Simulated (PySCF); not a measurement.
Zr(OH)4 (H4O4Zr), SMILES [Zr]([OH])([OH])([OH])[OH], multiplicity 1. Geometry optimised at PBE-D3(BJ)/def2-SVP. The multiplicity is an assumed one; no other spin state was optimised. The isomer is the one that the SMILES or the coordinates give; other isomers of the formula were not compared. The def2 effective core potentials stand for the cores of Zr; spin–orbit coupling is left out. Other conformers were not sampled.

Level of theory: PBE-D3(BJ)/def2-SVP (PySCF 2.14.0).

Harmonic wavenumbers (cm⁻¹): 106, 106, 106, 162, 162, 162, 168, 168, 217, 217, 254, 254, 254, 696, 699, 699, 699, 3892, 3892, 3892, 3898. Rotational constants (GHz): 2.761, 2.761, 2.761; symmetry number 12.

**Question.** Work out the zero-point energy and the ideal-gas rigid-rotor harmonic-oscillator thermochemistry at 298.15 K and 1 atm.

**Answer.** ZPE = ½ Σ hcν = ½ × 20709 cm⁻¹ = 123.86 kJ/mol. H − E(el) = 155.37 kJ/mol. Entropy in J/(mol K): translation 171.98, rotation 92.83, vibration 137.16, total 401.98. G − E(el) = 35.52 kJ/mol. Cp = 148.26 J/(mol K). Modes under 150 cm⁻¹ make the vibrational entropy uncertain.
